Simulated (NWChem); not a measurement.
```
      SMILES  formula       geometry optimised at
-  ---------  -------  --------------------------
A      C=CCC     C4H8               PBE0/def2-SVP
B    CB(NC)F  C2H7BFN  B3LYP/6-31G* (spherical d)
C  N1CN=CC=1   C3H4N2               PBE0/def2-SVP
D     CC1CC1     C4H8               PBE0/def2-SVP
```

Question: Rank by dipole moment, lowest first, as NWChem gives it at PBE0/def2-TZVP. Flexible species stand in one conformer each, which need not be the lowest.

Answer: D (0.14 D), A (0.42 D), C (1.21 D), B (2.21 D)
